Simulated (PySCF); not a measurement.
Gas-phase reaction: Al + 3 H + NH₃ → AlH₃.NH₃. Level: ωB97M-V/def2-TZVP†; standard pressure 1 bar.

Computed with PySCF and rigid-rotor harmonic-oscillator thermochemistry at 1 bar. † marks an energy on the PBE0/def2-TZVP geometry and frequencies. Open shells (unrestricted): Al (multiplicity 2, electronic degeneracy 6), H (multiplicity 2); the rest are closed-shell singlets. Spin-orbit splitting is ignored; it lowers the true energy and changes the entropy of Al. Adducts (AlH₃.NH₃) have no counterpoise correction, and HF, PBE, BLYP, B3LYP and PBE0 lack dispersion. AlH₃.NH₃: computed as isolated molecules; such fragments, hydroxides, amides, oligomers or adducts are transient or little studied in the gas. The harmonic model lacks anharmonicity and excited electronic states, which grow with temperature; levels with a mode under 35 cm⁻¹ are left out.

| T (K) | 1000/T (1/K) | log10 K |
|---|---|---|
| 1000 | 1.0000 | 27.84 |
| 1200 | 0.8333 | 19.25 |
| 1400 | 0.7143 | 13.12 |
| 1600 | 0.6250 | 8.53 |
| 1800 | 0.5556 | 4.97 |
| 2000 | 0.5000 | ? |

Q: Fit log10 K = a + b·(1000/T) to the five rows, get the mean ΔH° and ΔS°, and predict log10 K at 2000 K.

A: Means: 1000/T = 0.7456, log10 K = 14.742. Sums of products about the means: Sxy = 6.38410, Sxx = 0.124035, so b = Sxy/Sxx = 51.47 and a = 14.742 − (51.47)×0.7456 = -23.64.
ΔH° = −R ln 10 × 1000 K × b = −19.145 × (51.47) = -985 kJ; ΔS° = R ln 10 × a = -453 J/K. The run's own values go from -987 kJ and -454 J/K at 1000 K to -979 kJ and -449 J/K at 2000 K.
Prediction at 2000 K: -23.64 + (51.47)×0.5000 = 2.09. The computed value is 2.13, 0.04 from the line.
For scale, ΔH°(298 K) is -977 kJ at this level, -984 kJ at ωB97X-V/def2-TZVP†, and runs from -1402 to -770 kJ over the 20 levels computed.
